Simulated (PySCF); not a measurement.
PySCF input file for CH₆SSiZn, SMILES [SiH3][Zn][S]C, PBE/def2-TZVP. Geometry: ωB97X-D3(BJ)/def2-SVP. The structure was generated by enumeration; whether it is a known compound was not checked. One conformer was computed; it need not be the lowest.

```python
import numpy as np
from pyscf import gto, scf, dft, lo
from pyscf.data import radii
from pyscf.prop.polarizability import rks as pol

mol = gto.M(
    atom='''
    Zn    0.27788916    0.11036067    0.13636397
    S    -0.18866659   -0.54046897   -1.89148205
    C    -1.95887958   -0.95192198   -1.66897212
    H    -2.10901295   -1.75790598   -0.93557666
    H    -2.33589550   -1.30499120   -2.63953984
    H    -2.55515454   -0.07575907   -1.37430042
    Si    0.76991650    0.80609529    2.32904462
    H     0.17464433   -0.11768635    3.34444075
    H     0.23686724    2.17531019    2.60997343
    H     2.24498854    0.84391380    2.57500462
    ''',
    basis='def2-TZVP',
    charge=0,
    spin=0,
    max_memory=1600,
    verbose=4,
)
mf = dft.RKS(mol, xc='pbe').density_fit(auxbasis='def2-universal-jkfit')
mf.grids.level = 3
mf.conv_tol = 1e-10
mf.max_cycle = 100
mf.kernel()
mf.analyze()

# [left out here: the lines that compute and print the populations, bond orders and multipoles]
```

Output:

```
PySCF version 2.14.0

[INPUT] verbose = 4
[INPUT] num. atoms = 10
[INPUT] num. electrons = 72
[INPUT] charge = 0
[INPUT] spin (= nelec alpha-beta = 2S) = 0
[INPUT] symmetry False subgroup None
[INPUT] Mole.unit = angstrom
[INPUT] Symbol           X                Y                Z      unit          X                Y                Z       unit  Magmom
[INPUT]  1 Zn     0.277889160000   0.110360670000   0.136363970000 AA    0.525134405385   0.208551441224   0.257690556558 Bohr   0.0
[INPUT]  2 S     -0.188666590000  -0.540468970000  -1.891482050000 AA   -0.356528183956  -1.021338332126  -3.574383044031 Bohr   0.0
[INPUT]  3 C     -1.958879580000  -0.951921980000  -1.668972120000 AA   -3.701745917203  -1.798871834154  -3.153900216335 Bohr   0.0
[INPUT]  4 H     -2.109012950000  -1.757905980000  -0.935576660000 AA   -3.985456868661  -3.321960854935  -1.767983655935 Bohr   0.0
[INPUT]  5 H     -2.335895500000  -1.304991200000  -2.639539840000 AA   -4.414202750604  -2.466075962968  -4.988007392478 Bohr   0.0
[INPUT]  6 H     -2.555154540000  -0.075759070000  -1.374300420000 AA   -4.828542286539  -0.143163893752  -2.597051406675 Bohr   0.0
[INPUT]  7 Si     0.769916500000   0.806095290000   2.329044620000 AA    1.454931323784   1.523299328402   4.401256463692 Bohr   0.0
[INPUT]  8 H      0.174644330000  -0.117686350000   3.344440750000 AA    0.330029952908  -0.222394970100   6.320077057335 Bohr   0.0
[INPUT]  9 H      0.236867240000   2.175310190000   2.609973430000 AA    0.447614211482   4.110740495076   4.932134975092 Bohr   0.0
[INPUT] 10 H      2.244988540000   0.843913800000   2.575004620000 AA    4.242413493387   1.594765954741   4.866053501290 Bohr   0.0

nuclear repulsion = 379.996017471294
number of shells = 77
number of NR pGTOs = 315
number of NR cGTOs = 189
basis = def2-TZVP
ecp = {}


[settings echo left out]
init E= -2507.75586371613
  HOMO = -0.260932055993969  LUMO = -0.0827760590594083  gap/eV = 4.84787
cycle= 1 E= -2507.95880558278  delta_E= -0.203  |g|= 1.57  |ddm|= 2.43
  HOMO = -0.166478575263692  LUMO = -0.117851969429033  gap/eV = 1.32320
cycle= 2 E= -2506.74535828437  delta_E= 1.21  |g|=  3.7  |ddm|= 2.65
  HOMO = -0.225410138723328  LUMO = -0.0656219540295275  gap/eV = 4.34806
cycle= 3 E= -2508.17592529234  delta_E= -1.43  |g|= 0.356  |ddm|= 2.15
  HOMO = -0.173953027628077  LUMO = -0.0784989141750862  gap/eV = 2.59744
cycle= 4 E= -2508.17107567753  delta_E= 0.00485  |g|= 0.308  |ddm|= 0.646
  HOMO = -0.203174537898764  LUMO = -0.0738866254399582  gap/eV = 3.51810
cycle= 5 E= -2508.20390304676  delta_E= -0.0328  |g|= 0.0222  |ddm|= 0.349
  HOMO = -0.201989738998886  LUMO = -0.0723924214587115  gap/eV = 3.52652
cycle= 6 E= -2508.20399439142  delta_E= -9.13e-05  |g|= 0.0136  |ddm|= 0.0334
  HOMO = -0.202807259898684  LUMO = -0.072786544490314  gap/eV = 3.53804
cycle= 7 E= -2508.20404147981  delta_E= -4.71e-05  |g|= 0.0041  |ddm|= 0.0135
  HOMO = -0.20289824194176  LUMO = -0.0728620957771344  gap/eV = 3.53846
cycle= 8 E= -2508.20404543071  delta_E= -3.95e-06  |g|= 0.00101  |ddm|= 0.0029
  HOMO = -0.202791772313102  LUMO = -0.0728085021297193  gap/eV = 3.53702
cycle= 9 E= -2508.20404566154  delta_E= -2.31e-07  |g|= 0.000112  |ddm|= 0.000911
  HOMO = -0.202801987809259  LUMO = -0.0728175979422818  gap/eV = 3.53706
cycle= 10 E= -2508.20404566436  delta_E= -2.82e-09  |g|= 8.15e-05  |ddm|= 0.000223
  HOMO = -0.202799500823261  LUMO = -0.0728149219850938  gap/eV = 3.53706
cycle= 11 E= -2508.20404566617  delta_E= -1.81e-09  |g|= 6.35e-06  |ddm|= 8.85e-05
  HOMO = -0.202799917836952  LUMO = -0.0728147532436211  gap/eV = 3.53708
cycle= 12 E= -2508.20404566619  delta_E= -1.64e-11  |g|= 2.7e-06  |ddm|= 8.74e-06
  HOMO = -0.202799915481936  LUMO = -0.0728150178040973  gap/eV = 3.53707
Extra cycle  E= -2508.20404566618  delta_E= 4.55e-12  |g|= 3.56e-06  |ddm|= 6.09e-06
converged SCF energy = -2508.20404566618
**** SCF Summaries ****
Total Energy =                       -2508.204045666183447
Nuclear Repulsion Energy =             379.996017471294010
One-electron Energy =                -4245.984509423730742
Two-electron Energy =                 1357.784446286253115
Two-electron Coulomb Energy =         1482.483051052865449
DFT Exchange-Correlation Energy =     -124.698604766612377
HOMO-LUMO gap [eV] =                     3.537069227481877
**** MO energy ****
MO #1   energy= -345.729396247565  occ= 2
MO #2   energy= -88.0251167240949  occ= 2
MO #3   energy= -65.3950805711394  occ= 2
MO #4   energy= -41.6861913191993  occ= 2
MO #5   energy= -36.7538724068119  occ= 2
MO #6   energy= -36.7531256110242  occ= 2
MO #7   energy= -36.7519198310368  occ= 2
MO #8   energy= -9.91225080543267  occ= 2
MO #9   energy= -7.65122487192991  occ= 2
MO #10  energy= -5.67292991997139  occ= 2
MO #11  energy= -5.66806259221118  occ= 2
MO #12  energy= -5.66430835627123  occ= 2
MO #13  energy= -5.04428979637139  occ= 2
MO #14  energy= -4.64710363795946  occ= 2
MO #15  energy= -3.45397001157716  occ= 2
[...]
pop of  0 Zn 3px          1.99996
pop of  0 Zn 3py          1.99996
pop of  0 Zn 3pz          1.99996
pop of  0 Zn 4px          0.00595
pop of  0 Zn 4py          0.03814
pop of  0 Zn 4pz          0.01932
pop of  0 Zn 5px          0.00330
pop of  0 Zn 5py          0.00462
pop of  0 Zn 5pz          0.01869
pop of  0 Zn 6px          0.00039
pop of  0 Zn 6py          0.00046
pop of  0 Zn 6pz          0.00027
pop of  0 Zn 3dxy         1.99604
pop of  0 Zn 3dyz         1.98432
pop of  0 Zn 3dz^2        1.97041
pop of  0 Zn 3dxz         1.98618
pop of  0 Zn 3dx2-y2      1.99666
pop of  0 Zn 4dxy         0.00052
pop of  0 Zn 4dyz         0.00144
pop of  0 Zn 4dz^2        0.00151
pop of  0 Zn 4dxz         0.00086
pop of  0 Zn 4dx2-y2      0.00057
pop of  0 Zn 5dxy         0.00190
pop of  0 Zn 5dyz         0.00233
pop of  0 Zn 5dz^2        0.00195
pop of  0 Zn 5dxz         0.00209
pop of  0 Zn 5dx2-y2      0.00186
pop of  0 Zn 6dxy         0.00018
pop of  0 Zn 6dyz         0.00051
pop of  0 Zn 6dz^2        0.00059
pop of  0 Zn 6dxz         0.00054
pop of  0 Zn 6dx2-y2      0.00010
pop of  0 Zn 4f-3         0.00000
pop of  0 Zn 4f-2         0.00000
pop of  0 Zn 4f-1         0.00000
pop of  0 Zn 4f+0         0.00000
pop of  0 Zn 4f+1         0.00000
pop of  0 Zn 4f+2         0.00000
pop of  0 Zn 4f+3         0.00000
pop of  1 S 1s            1.99999
pop of  1 S 2s            1.99961
pop of  1 S 3s            1.81105
pop of  1 S 4s            0.00640
pop of  1 S 5s            0.00024
pop of  1 S 2px           1.99980
pop of  1 S 2py           1.99986
pop of  1 S 2pz           1.99984
pop of  1 S 3px           1.16508
pop of  1 S 3py           1.84465
pop of  1 S 3pz           1.66754
pop of  1 S 4px           0.00381
pop of  1 S 4py           0.00704
pop of  1 S 4pz           0.00342
pop of  1 S 5px           0.00052
pop of  1 S 5py           0.00029
pop of  1 S 5pz           0.00139
pop of  1 S 6px           0.00015
pop of  1 S 6py           0.00069
pop of  1 S 6pz           0.00015
pop of  1 S 3dxy          0.00240
pop of  1 S 3dyz          0.00702
pop of  1 S 3dz^2         0.01181
pop of  1 S 3dxz          0.00582
pop of  1 S 3dx2-y2       0.00500
pop of  1 S 4dxy          0.00021
pop of  1 S 4dyz          0.00102
pop of  1 S 4dz^2         0.00137
pop of  1 S 4dxz          0.00038
pop of  1 S 4dx2-y2       0.00026
pop of  1 S 4f-3          0.00021
pop of  1 S 4f-2          0.00016
pop of  1 S 4f-1          0.00050
pop of  1 S 4f+0          0.00033
pop of  1 S 4f+1          0.00023
pop of  1 S 4f+2          0.00023
pop of  1 S 4f+3          0.00028
pop of  2 C 1s            1.99985
pop of  2 C 2s            1.07683
pop of  2 C 3s            0.00263
pop of  2 C 4s            0.00178
pop of  2 C 5s            0.00009
pop of  2 C 2px           0.99413
pop of  2 C 2py           1.14612
pop of  2 C 2pz           1.16275
pop of  2 C 3px           0.00209
pop of  2 C 3py           0.00176
pop of  2 C 3pz           0.00151
pop of  2 C 4px           0.00060
pop of  2 C 4py           0.00008
pop of  2 C 4pz           0.00035
pop of  2 C 3dxy          0.00160
pop of  2 C 3dyz          0.00101
pop of  2 C 3dz^2         0.00098
pop of  2 C 3dxz          0.00105
pop of  2 C 3dx2-y2       0.00182
pop of  2 C 4dxy          0.00021
pop of  2 C 4dyz          0.00023
pop of  2 C 4dz^2         0.00008
pop of  2 C 4dxz          0.00030
pop of  2 C 4dx2-y2       0.00009
pop of  2 C 4f-3          0.00022
pop of  2 C 4f-2          0.00015
pop of  2 C 4f-1          0.00062
pop of  2 C 4f+0          0.00021
pop of  2 C 4f+1          0.00033
pop of  2 C 4f+2          0.00030
pop of  2 C 4f+3          0.00058
pop of  3 H 1s            0.86568
pop of  3 H 2s            0.00376
pop of  3 H 3s            0.00264
pop of  3 H 2px           0.00018
pop of  3 H 2py           0.00037
pop of  3 H 2pz           0.00028
pop of  4 H 1s            0.85324
pop of  4 H 2s            0.00438
pop of  4 H 3s            0.00268
pop of  4 H 2px           0.00012
pop of  4 H 2py           0.00009
pop of  4 H 2pz           0.00048
pop of  5 H 1s            0.86576
pop of  5 H 2s            0.00375
pop of  5 H 3s            0.00263
pop of  5 H 2px           0.00027
pop of  5 H 2py           0.00049
pop of  5 H 2pz           0.00008
pop of  6 Si 1s           1.99998
pop of  6 Si 2s           1.99956
pop of  6 Si 3s           1.23851
pop of  6 Si 4s           0.00641
pop of  6 Si 5s           0.00039
pop of  6 Si 2px          1.99978
pop of  6 Si 2py          1.99978
pop of  6 Si 2pz          1.99978
pop of  6 Si 3px          0.89289
pop of  6 Si 3py          0.90425
pop of  6 Si 3pz          1.11200
pop of  6 Si 4px          0.00567
pop of  6 Si 4py          0.00701
pop of  6 Si 4pz          0.00428
pop of  6 Si 5px          0.00048
pop of  6 Si 5py          0.00056
pop of  6 Si 5pz          0.00121
pop of  6 Si 6px          0.00007
pop of  6 Si 6py          0.00007
pop of  6 Si 6pz          0.00007
pop of  6 Si 3dxy         0.00398
pop of  6 Si 3dyz         0.00745
pop of  6 Si 3dz^2        0.01227
pop of  6 Si 3dxz         0.00368
pop of  6 Si 3dx2-y2      0.00569
pop of  6 Si 4dxy         0.00059
pop of  6 Si 4dyz         0.00189
pop of  6 Si 4dz^2        0.00127
pop of  6 Si 4dxz         0.00108
pop of  6 Si 4dx2-y2      0.00167
pop of  6 Si 4f-3         0.00005
pop of  6 Si 4f-2         0.00014
pop of  6 Si 4f-1         0.00106
pop of  6 Si 4f+0         0.00095
pop of  6 Si 4f+1         0.00055
pop of  6 Si 4f+2         0.00020
pop of  6 Si 4f+3         0.00061
pop of  7 H 1s            1.04740
pop of  7 H 2s            0.00282
pop of  7 H 3s            0.00052
pop of  7 H 2px           0.00046
pop of  7 H 2py           0.00104
pop of  7 H 2pz           0.00142
pop of  8 H 1s            1.04770
pop of  8 H 2s            0.00285
pop of  8 H 3s            0.00058
pop of  8 H 2px           0.00037
pop of  8 H 2py           0.00244
pop of  8 H 2pz           0.00015
pop of  9 H 1s            1.04496
pop of  9 H 2s            0.00288
pop of  9 H 3s            0.00045
pop of  9 H 2px           0.00273
pop of  9 H 2py           0.00002
pop of  9 H 2pz           0.00012
 [note: PySCF takes these on meta-Lowdin orbitals]
 ** Mulliken atomic charges  **
charge of    0Zn =      0.93076
charge of    1S =     -0.54875
charge of    2C =     -0.40035
charge of    3H =      0.12709
charge of    4H =      0.13902
charge of    5H =      0.12702
charge of    6Si =     -0.21585
charge of    7H =     -0.05366
charge of    8H =     -0.05411
charge of    9H =     -0.05116
Dipole moment(X, Y, Z, Debye): -1.12358, -0.12083,  0.66719
Mulliken charges [ 0.1417 -0.2334 -0.3472  0.1416  0.1438  0.1412  0.0625 -0.018  -0.0169
 -0.0153] spin [0. 0. 0. 0. 0. 0. 0. 0. 0. 0.]
lowdin charges [-0.0236  0.2433 -0.5291  0.1116  0.1153  0.1115  0.0171 -0.0158 -0.0159
 -0.0145] spin [0. 0. 0. 0. 0. 0. 0. 0. 0. 0.]
meta_lowdin charges [ 0.9308 -0.5487 -0.4004  0.1271  0.139   0.127  -0.2158 -0.0537 -0.0541
 -0.0512] spin [0. 0. 0. 0. 0. 0. 0. 0. 0. 0.]
IAO charges [ 1.0555 -0.5974 -0.5121  0.1545  0.1682  0.1544 -0.1805 -0.0816 -0.0821
 -0.0789] spin [0. 0. 0. 0. 0. 0. 0. 0. 0. 0.]
bond order Zn1-S2: Mayer 1.127, Wiberg (Lowdin) 1.521
bond order Zn1-C3: Mayer 0.031, Wiberg (Lowdin) 0.191
bond order S2-C3: Mayer 1.018, Wiberg (Lowdin) 1.483
bond order C3-H4: Mayer 0.957, Wiberg (Lowdin) 0.937
bond order C3-H5: Mayer 0.952, Wiberg (Lowdin) 0.932
bond order C3-H6: Mayer 0.957, Wiberg (Lowdin) 0.937
bond order Zn1-Si7: Mayer 0.896, Wiberg (Lowdin) 1.205
bond order Si7-H8: Mayer 0.940, Wiberg (Lowdin) 0.945
bond order Si7-H9: Mayer 0.940, Wiberg (Lowdin) 0.946
bond order Si7-H10: Mayer 0.940, Wiberg (Lowdin) 0.945
dipole / D [-1.1236 -0.1208  0.6672] traceless quadrupole (Buckingham) / D A [[ 7.0835  2.1647  1.772 ]
 [ 2.1647  0.7663 -1.7275]
 [ 1.772  -1.7275 -7.8498]]
ESP charges [ 0.4817 -0.3519 -0.3968  0.1298  0.203   0.133  -0.2471  0.0157  0.0146
  0.0178]
Isotropic polarizability 95.4812606075
Polarizability anisotropy 39.5665080286
```

The run converged.
